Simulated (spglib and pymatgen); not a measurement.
# Cs₃FeF₆: a form to analyse

Space group Fm-3m (No. 225); a = b = c = 9.4589 Å, α = β = γ = 90.00°

| atom | site | symmetry | x | y | z |
|---|---|---|---|---|---|
| Cs | 8c | -43m | 0.2500 | 0.2500 | 0.2500 |
| Cs | 4b | m-3m | 0.5000 | 0.5000 | 0.5000 |
| Fe | 4a | m-3m | 0.0000 | 0.0000 | 0.0000 |
| F | 24e | 4m.m | 0.0000 | 0.0000 | 0.2053 |

Problem. Which reflections appear in the electron diffraction pattern down [211]?

Solution. one of each Friedel pair, out to 0.60 1/Å (kinematic intensities, thin crystal, no double diffraction; above 0.5 % of the strongest):

```csv
hkl,g (1/Å),d (Å),I (%)
1 -1 -1,0.183,5.461,0.8
0 2 -2,0.299,3.344,100
1 1 -3,0.351,2.852,2.2
1 -3 1,0.351,2.852,2.2
2 -2 -2,0.366,2.731,15
3 -3 -3,0.549,1.820,7.4
0 4 -4,0.598,1.672,55
```

Coordinates from mp-1205629 of the Materials Project (computed, not measured). By spglib and pymatgen, symprec 0.01 Å.
